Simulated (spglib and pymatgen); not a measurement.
```cif
data_NaS2Ti
_chemical_formula_sum 'Na1 Ti1 S2'
_space_group_name_H-M_alt 'P-3m1'
_space_group_IT_number 164
_space_group_name_Hall '-P 3 2"'
_cell_length_a 3.55738
_cell_length_b 3.55738
_cell_length_c 6.72082
_cell_angle_alpha 90.000
_cell_angle_beta 90.000
_cell_angle_gamma 120.000
loop_
_atom_site_label
_atom_site_type_symbol
_atom_site_symmetry_multiplicity
_atom_site_Wyckoff_symbol
_atom_site_fract_x
_atom_site_fract_y
_atom_site_fract_z
_atom_site_occupancy
Na1 Na 1 b 0.00000 0.00000 0.50000 1
Ti1 Ti 1 a 0.00000 0.00000 0.00000 1
S1 S 2 d 0.33333 0.66667 0.21106 1
```

**Question.** Compute the powder pattern for neutron radiation (λ = 1.5401 Å).

**Answer.** Simulated powder pattern, neutron, λ = 1.5401 Å (kinematic, ideal powder, no thermal factors, coherent scattering alone; the 30 strongest lines at most, above 1 %, up to 2θ = 90°):

```
2θ (°)  d (Å)  I/Imax (%)                    hkl
------  -----  ----------  ---------------------
13.16   6.721          36                 (0001)
26.49   3.360         6.7                 (0002)
28.95   3.081         5.1             (1 0 -1 0)
31.92   2.801         100  (1 0 -1 1)+(0 1 -1 1)
39.64   2.271          10  (0 1 -1 2)+(1 0 -1 2)
40.21   2.240          16                 (0003)
50.30   1.812          21  (0 1 -1 3)+(1 0 -1 3)
51.31   1.779         9.0             (1 1 -2 0)
53.21   1.719          16             (1 1 -2 1)
58.66   1.572         9.8             (1 1 -2 2)
59.99   1.540         1.4             (2 0 -2 0)
61.71   1.501          32  (0 2 -2 1)+(2 0 -2 1)
62.94   1.475         7.0  (0 1 -1 4)+(1 0 -1 4)
66.72   1.400         4.4  (2 0 -2 2)+(0 2 -2 2)
67.12   1.393          41             (1 1 -2 3)
74.70   1.269          12  (2 0 -2 3)+(0 2 -2 3)
77.37   1.232          28  (1 0 -1 5)+(0 1 -1 5)
78.17   1.221         3.2             (1 1 -2 4)
82.80   1.164         1.9             (2 1 -3 0)
84.31   1.147          44  (2 1 -3 1)+(1 2 -3 1)
85.41   1.135         4.8  (2 0 -2 4)+(0 2 -2 4)
88.84   1.100         6.3  (1 2 -3 2)+(2 1 -3 2)
```

The structure is the DFT-relaxed one (GGA, GGA+U or r2SCAN) of Materials Project entry mp-752947. By spglib and pymatgen, symprec 0.01 Å.
